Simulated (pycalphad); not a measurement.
All values are pycalphad results on the COST 507 light-alloy database (1999) (1 atm), not direct measurements. The database dates from 1999; later assessments differ in places, in temperatures and in the compounds included. Amounts are mole fractions of atoms. Diffusion is slow at the low end, where real alloys seldom reach equilibrium.

Give the equilibrium state of Zn-1.85Al (at.%) at 350 K.


```
T = 350.00 K, P = 101325 Pa, N = 1 mol of atoms
G = -14596 J/mol, H = 1347 J/mol, S = 45.55 J/(mol K)  (SER reference)
chemical potentials (J/mol): Zn -14681, Al -10046
phase             fraction      x(Zn)      x(Al)
HCP_ZN              0.9819     0.9993   0.000674
FCC_A1              0.0181     0.0131     0.9869
```

FCC_A1 is fcc; HCP_ZN is hcp (Zn).
